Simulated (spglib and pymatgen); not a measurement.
Film: Sr(GeRh)2, I4/mmm (No. 139), a = b = 4.1984 Å, c = 10.8404 Å, α = β = γ = 90.00°.

Substrate: TiO2, P4₂/mnm (No. 136), a = b = 4.5998 Å, c = 2.9592 Å, α = β = γ = 90.00°; face (110).

Question: How well do low-index faces of Sr(GeRh)2 match TiO2 (110)? Give a small common cell within about 3 % in length and 1 % in angle.

Answer: One answer among several that fit: lattice matching after Zur and McGill, cells up to 250 Å², about 3 % in length and 1 % in angle, strain as put on the film; geometry alone, chemistry at the interface ignored.

```csv
film face,film meshes,substrate meshes,area (Å²),side 1 (Å),side 2 (Å),angle (°),strain 1 (%),strain 2 (%)
(001),9,8,154.0,5.92,26.19,83.5,-0.3,-2.6
(100),none,–,–,–,–,–,–,–
(110),6,10,192.5,5.92,32.53,90.0,-0.3,+0.0
(101),3,4,77.0,8.79,8.79,84.6,+2.6,+2.6
```

TiO2: Structure: Materials Project mp-2657, relaxed with DFT.

Coordinates from mp-10697 of the Materials Project (computed, not measured). Worked out with spglib and pymatgen to 0.01 Å.
